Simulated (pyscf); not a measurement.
Four-centre exchange: `[Cl][GeH]([Cl])[Cl]` + `[OH2]` → `[ClH]` + `[OH][GeH]([Cl])[Cl]`

Gas phase, singlet surface, charge 0. Bonds broken: Cl1–Ge2, O6–H7. Bonds formed: Cl1–H7, Ge2–O6. Optimised with ωB97X-D3(BJ)/def2-SVP in PySCF.

Transition state (Å):

```xyz
8

Cl     0.2450     1.1466     1.3450
Ge    -0.9750    -0.8774     0.0993
Cl    -1.3224    -2.3581    -1.4546
Cl    -2.8799    -0.0400     0.4606
H     -0.2484    -1.6635     1.1669
O     -0.0383     0.2616    -1.0854
H      0.3949     0.9059    -0.2568
H      0.5007    -0.1483    -1.7804
```

One imaginary mode, 520i cm⁻¹; descent along it reached the two sides named, in the forms told below.

```tsv
bond	change	reactant side (Å)	saddle	product side
Cl1–Ge2	breaks	2.140	2.7	3.6
O6–H7	breaks	0.965	1.136	1.893
Cl1–H7	forms	2.7	1.627	1.297
Ge2–O6	forms	3.2	1.892	1.773
```

Electronic energies relative to the separated reactants (kJ/mol):

| level | barrier | reaction energy | reverse barrier |
|---|---|---|---|
| ωB97X-D3(BJ)/def2-TZVP | 79.1 | +33.5 | 45.6 |
| PBE/def2-TZVP | 65.1 | +27.7 | 37.4 |
| r²SCAN/def2-TZVP | 64.2 | +25.2 | 39.0 |
| B3LYP-D3(BJ)/def2-TZVP | 74.7 | +28.1 | 46.6 |
| PBE0-D3(BJ)/def2-TZVP | 69.5 | +31.3 | 38.2 |
| M06-2X/def2-TZVP | 67.5 | +22.8 | 44.7 |
| ωB97M-D3(BJ)/def2-TZVP | 77.5 | +25.9 | 51.6 |
| HF/def2-TZVP | 136.8 | +23.1 | 113.7 |

With ωB97M-D3(BJ)/def2-TZVP energies and thermal terms (ideal gas, 1 atm, RRHO with modes under 100 cm⁻¹ raised to 100, one conformer, R ln 2 for chiral ones without a mode under 150 cm⁻¹), in kJ/mol:

```json
[
 {"T (K)": "298", "ΔH‡": "70.0", "ΔG‡": "114.2", "ΔH": "+19.6", "ΔG": "+18.1"},
 {"T (K)": "600", "ΔH‡": "70.7", "ΔG‡": "158.9", "ΔH": "+21.0", "ΔG": "+16.1"},
 {"T (K)": "900", "ΔH‡": "73.6", "ΔG‡": "202.5", "ΔH": "+22.9", "ΔG": "+13.2"},
 {"T (K)": "1200", "ΔH‡": "77.1", "ΔG‡": "244.9", "ΔH": "+24.8", "ΔG": "+9.7"}
]
```

On the product side the descent ends in a complex, 20.8 kJ/mol under the separated species and 66.4 kJ/mol under the saddle at ωB97X-D3(BJ)/def2-TZVP. One saddle was located; it need not be the lowest between these sides. Elements up to Kr have no core potential and no relativistic terms here.
